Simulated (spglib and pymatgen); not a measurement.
```cif
data_Ga36Rh12Y8
_chemical_formula_sum 'Y8 Ga36 Rh12'
_space_group_name_H-M_alt 'Cmcm'
_space_group_IT_number 63
_space_group_name_Hall '-C 2c 2'
_cell_length_a 12.93610
_cell_length_b 7.50811
_cell_length_c 9.49574
_cell_angle_alpha 90.000
_cell_angle_beta 90.000
_cell_angle_gamma 90.000
loop_
_atom_site_label
_atom_site_type_symbol
_atom_site_symmetry_multiplicity
_atom_site_Wyckoff_symbol
_atom_site_fract_x
_atom_site_fract_y
_atom_site_fract_z
_atom_site_occupancy
Y1 Y 8 g 0.16437 0.33354 0.25000 1
Ga1 Ga 8 f 0.00000 0.16525 0.06524 1
Ga2 Ga 8 g 0.10388 0.05885 0.75000 1
Ga3 Ga 16 h 0.33393 0.16841 0.07741 1
Ga4 Ga 4 c 0.00000 0.62836 0.25000 1
Rh1 Rh 4 b 0.00000 0.50000 0.00000 1
Rh2 Rh 8 e 0.17150 0.00000 0.00000 1
```

**Question.** List the strongest reflections for Cu Kα radiation (λ = 1.54184 Å).

**Answer.** Simulated powder pattern, Cu Kα, λ = 1.54184 Å (kinematic, ideal powder, no thermal factors, no anomalous dispersion; the 30 strongest lines at most, above 1 %, up to 2θ = 90°):

| 2θ (°) | I/Imax (%) | hkl |
|---|---|---|
| 18.69 | 16 | (002) |
| 29.07 | 8.1 | (221) |
| 30.35 | 8.0 | (022) |
| 30.43 | 17 | (312) |
| 33.53 | 7.7 | (402) |
| 37.15 | 48 | (023) |
| 37.22 | 100 | (313) |
| 37.90 | 27 | (004) |
| 37.92 | 17 | (421) |
| 41.38 | 12 | (132) |
| 41.53 | 16 | (512) |
| 41.73 | 94 | (330) |
| 41.90 | 46 | (600) |
| 45.19 | 14 | (024) |
| 45.25 | 27 | (314) |
| 46.09 | 32 | (332) |
| 46.25 | 16 | (602) |
| 46.89 | 10 | (423) |
| 52.61 | 14 | (622) |
| 57.23 | 13 | (623) |
| 57.63 | 10 | (334) |
| 63.83 | 7.9 | (026) |
| 63.87 | 16 | (316) |
| 73.12 | 17 | (353) |
| 73.24 | 16 | (643) |
| 73.45 | 16 | (913) |
| 76.42 | 12 | (930) |
| 79.16 | 7.2 | (046) |
| 79.32 | 15 | (626) |
| 79.50 | 8.2 | (932) |

Coordinates from mp-1207775 of the Materials Project (computed, not measured). Worked out with spglib and pymatgen to 0.01 Å.
